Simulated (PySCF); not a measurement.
C₂H₃BF₂O, SMILES FB1OC[C@H]1F.

Coordinates come from a B3LYP-D3(BJ)/def2-SVP optimisation. The structure was generated by enumeration; whether it is a known compound was not checked.

Two levels are set side by side: PBE/def2-TZVP (PySCF) and HF/def2-TZVP (PySCF). Same geometry, gas phase. Differences are taken from unrounded values.

| quantity | HF |
|---|---|
| orbital gap (eV) | 15.92 |
| highest occupied level (eV) | -12.73 |
| lowest empty level (eV) | 3.20 |
| dipole moment (D) | 2.36 |
| mean polarisability (bohr³) | 34.5 |

Problem. What does PBE give, and how far is it from HF? (Estimate from the structure and the level; the computed values follow.)

Solution. 
```json
[
 {"quantity": "orbital gap (eV)", "PBE": "5.85", "PBE minus HF": "-10.07"},
 {"quantity": "highest occupied level (eV)", "PBE": "-7.17", "PBE minus HF": "5.56"},
 {"quantity": "lowest empty level (eV)", "PBE": "-1.32", "PBE minus HF": "-4.52"},
 {"quantity": "dipole moment (D)", "PBE": "1.98", "PBE minus HF": "-0.38"},
 {"quantity": "mean polarisability (bohr³)", "PBE": "39.4", "PBE minus HF": "4.9"}
]
```

Without exact exchange PBE keeps part of each electron's self-repulsion, which lifts occupied levels and narrows the gap. Loosely held outer electrons make PBE densities more polarisable. Differences between two approximate levels are no errors against the true value.

Rough cost on one machine, each run with all the roots and properties that it gave: HF against PBE about 1/2.
